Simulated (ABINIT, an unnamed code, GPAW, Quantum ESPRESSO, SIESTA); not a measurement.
# One structure in several programs: NaLi3 (P1, 8 atoms in the cell)

Self-consistent single point, at a second geometry (lattice scaled by 0.98). First geometry:

```
NaLi3
1.0
    6.54517     0.00000     0.00000
   -3.27258     5.66828     0.00000
    0.00000     0.00000     5.39397
Na Li
2 6
Cartesian
 -0.01438   3.83150   4.00476
  3.33796   1.89382   1.34436
 -0.03479   1.83089   1.31814
  3.30801   3.85301   4.10511
  4.96004   0.88067   4.03503
 -1.71247   4.74814   1.34445
  1.71460   4.76300   1.32444
  1.53137   0.87211   4.09959
```

Shared settings, as the unnamed code writes them: kpoints.mp_grid.grid = 4 4 5; scf.occupations.method = fermi_dirac; scf.occupations.width = 0.1 eV. Potentials and cutoffs stand in the table.

```tsv
code	model	ΔF from the first geometry (meV/atom)	pressure (GPa)	largest force (eV/Å)	cutoff
ABINIT	PBEsol, norm-conserving pseudopotentials (PseudoDojo nc-sr-04 PBEsol standard)	0.5	0.41	0.144	1197 eV
SIESTA	GGA PBEsol, numerical atomic orbitals DZP, PseudoDojo PBEsol standard norm-conserving potentials (rewritten from UPF to PSML)	1.3	0.54	0.150	grid 300 Ry
Quantum ESPRESSO	PBEsol, GBRV 1.5 ultrasoft (PBESOL) pseudopotentials	0.5	0.42	0.150	40 Ry
GPAW	PBEsol, GPAW PAW datasets PBEsol (made by gpaw-setup)	0.6	0.43	0.150	850 eV
unnamed code	PBEsol, PAW files made with PBE	0.4	0.41	0.150	420 eV
```

Size of the force on each atom (eV/Å): Sizes of forces hide their directions.

```json
[
 {"code": "ABINIT", "Na1": "0.108", "Na2": "0.144", "Li3": "0.093", "Li4": "0.101", "Li5": "0.055", "Li6": "0.079", "Li7": "0.028", "Li8": "0.104"},
 {"code": "SIESTA", "Na1": "0.121", "Na2": "0.150", "Li3": "0.101", "Li4": "0.111", "Li5": "0.057", "Li6": "0.082", "Li7": "0.032", "Li8": "0.115"},
 {"code": "Quantum ESPRESSO", "Na1": "0.109", "Na2": "0.150", "Li3": "0.094", "Li4": "0.101", "Li5": "0.055", "Li6": "0.078", "Li7": "0.029", "Li8": "0.104"},
 {"code": "GPAW", "Na1": "0.110", "Na2": "0.150", "Li3": "0.094", "Li4": "0.101", "Li5": "0.055", "Li6": "0.079", "Li7": "0.029", "Li8": "0.104"},
 {"code": "unnamed code", "Na1": "0.110", "Na2": "0.150", "Li3": "0.094", "Li4": "0.100", "Li5": "0.055", "Li6": "0.079", "Li7": "0.029", "Li8": "0.103"}
]
```

The spread over the programs that give each value: ΔF from the first geometry within 0.9 meV/atom; pressure within 0.13 GPa; largest force within 0.006 eV/Å.

SIESTA uses small atom-centred bases, whose incompleteness enters pressures, forces and empty levels differently from a plane-wave cutoff. The unnamed code's pressure is given at a fixed set of plane waves, as the other plane-wave codes print theirs.

The starting cell comes from a database of computed structures (which also holds hypothetical and non-ambient phases and stackings), without a prior relaxation at this level. Its atoms were displaced at random from the sites of space group no. 194. For this run, on top of that: lattice scaled by 0.98.

Left out of this page: CP2K (unsound by tests on forces, stress, charge or solver warnings).

Keys are those of the unnamed code.
